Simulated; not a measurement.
Bond stretch in CH (cation, charge +1), singlet.

FCI = unnamed code with full CI/cc-pVQZ, frozen core; RMP2 = MP2 on RHF/cc-pVQZ, frozen core; NEVPT4(SD) = unnamed code with FIC NEVPT4(SD) on CASSCF(4,5)/cc-pVQZ, frozen core; RKS-PBE = restricted PBE/cc-pVQZ.

Energies are in kcal/mol, each relative to the lowest point of its own curve near equilibrium.

```csv
R / Å,FCI,RMP2,NEVPT4(SD),RKS-PBE
0.85,45.3,44.4,45.2,49.2
0.92,21.7,20.9,21.7,24.8
0.96,13.1,12.3,13.0,…
1.03,3.9,3.4,3.8,5.4
1.09,0.5,0.3,0.5,1.2
1.10,0.3,0.1,0.3,0.8
1.14,0.0,0.0,0.0,0.0
1.17,0.4,0.6,0.5,0.0
1.18,0.7,0.9,0.7,0.1
1.26,4.2,5.0,4.3,…
1.33,8.9,10.1,9.0,…
1.43,17.0,19.1,17.1,13.4
1.56,28.4,31.9,28.6,23.8
1.71,41.3,46.6,41.5,36.1
1.87,53.7,61.3,53.9,48.5
2.05,65.4,75.9,65.5,60.9
2.32,78.5,…,78.3,76.0
2.49,84.2,102.3,83.8,83.5
2.79,90.8,114.0,89.9,93.4
3.04,93.8,120.6,—,99.0
3.46,96.1,126.7,—,104.6
3.92,97.0,…,—,107.2
4.50,97.4,…,—,107.8
```

Problem. What belongs in the gaps?

Solution. 
- 0.96, RKS-PBE: 15.6
- 1.26, RKS-PBE: 2.6
- 1.33, RKS-PBE: 6.4
- 2.32, RMP2: 93.6
- 3.92, RMP2: 128.2
- 4.50, RMP2: 125.6

Dashes: no converged value, or the column stops at the first point that the program doubted or that broke a chosen test of continuity, which isn't proof of a fault.

The restricted form behind RMP2, RKS-PBE keeps the bonding electrons paired and can't separate into open-shell fragments. The T1 diagnostic of CCSD on the restricted reference of RMP2 exceeds 0.045 at 2.32 to 4.50 Å.
